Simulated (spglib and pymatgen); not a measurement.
A powder of Yb(AlGe)$_{2}$ is trigonal.

Simulated powder pattern, Fe Kα, λ = 1.93735 Å (kinematic, ideal powder, no thermal factors, no anomalous dispersion; the 18 strongest lines at most, above 1 %, up to 2θ = 90°):

```json
[
 {"2θ (°)": "15.75", "I/Imax (%)": "36"},
 {"2θ (°)": "31.00", "I/Imax (%)": "6.7"},
 {"2θ (°)": "34.95", "I/Imax (%)": "100"},
 {"2θ (°)": "45.00", "I/Imax (%)": "71"},
 {"2θ (°)": "48.53", "I/Imax (%)": "7.6"},
 {"2θ (°)": "55.14", "I/Imax (%)": "44"},
 {"2θ (°)": "57.72", "I/Imax (%)": "9.9"},
 {"2θ (°)": "58.71", "I/Imax (%)": "25"},
 {"2θ (°)": "64.61", "I/Imax (%)": "1.1"},
 {"2θ (°)": "66.46", "I/Imax (%)": "4.5"},
 {"2θ (°)": "66.97", "I/Imax (%)": "17"},
 {"2θ (°)": "73.82", "I/Imax (%)": "18"},
 {"2θ (°)": "75.13", "I/Imax (%)": "4.3"},
 {"2θ (°)": "76.48", "I/Imax (%)": "13"},
 {"2θ (°)": "84.78", "I/Imax (%)": "9.4"},
 {"2θ (°)": "86.46", "I/Imax (%)": "1.1"},
 {"2θ (°)": "89.97", "I/Imax (%)": "1.0"}
]
```

Q: What lattice and cell parameters give these lines?

A: Centring P, a = b = 4.186 Å, c = 7.071 Å, α = β = 90.00°, γ = 120.00°. Lines: 15.75° (0001), 31.00° (1 0 -1 0), 34.95° (0 1 -1 1)+(1 0 -1 1), 45.00° (0 1 -1 2)+(1 0 -1 2), 48.53° (0003), 55.14° (1 1 -2 0), 57.72° (1 1 -2 1), 58.71° (1 0 -1 3)+(0 1 -1 3), 64.61° (2 0 -2 0), 66.46° (0004), 66.97° (2 0 -2 1)+(0 2 -2 1), 73.82° (2 0 -2 2)+(0 2 -2 2), 75.13° (0 1 -1 4)+(1 0 -1 4), 76.48° (1 1 -2 3), 84.78° (0 2 -2 3)+(2 0 -2 3), 86.46° (0005), 89.97° (2 1 -3 0). The structure behind the pattern has space group P-3m1 (No. 164); the lines alone need not fix it.

Coordinates from mp-4041 of the Materials Project (computed, not measured). Analysis: spglib and pymatgen, 0.01 Å.
